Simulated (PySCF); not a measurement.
Gas-phase reaction: (CH3)2SiCl2 + Si(CH3)4 ⇌ 2 C3H7 (i-propyl) + 2 SiH2Cl

Method: PySCF energies (xtb for GFN2) plus ideal-gas RRHO corrections (1 bar). † marks an energy on the PBE0/def2-TZVP geometry and frequencies; other levels use their own. Open shells (unrestricted): C3H7 (i-propyl) (multiplicity 2), SiH2Cl (multiplicity 2); the rest are closed-shell singlets. GFN2 has no spin-polarisation term. SiH2Cl: computed as isolated molecules; such fragments, hydroxides, amides, oligomers or adducts are transient or little studied in the gas.

PBE0/def2-TZVP gives ΔH°(298 K) = 848 kJ.

Q: What do GFN2-xTB, BLYP/def2-TZVP†, M06-2X/def2-TZVP† give?

A: GFN2-xTB: 624 kJ; BLYP/def2-TZVP†: 787 kJ; M06-2X/def2-TZVP†: 891 kJ. For scale, ΔH°(298 K) is 848 kJ at this level, 923 kJ at ωB97M-V/def2-TZVP†, and runs from 624 to 953 kJ over the 18 levels computed († marks an energy on the PBE0/def2-TZVP geometry).
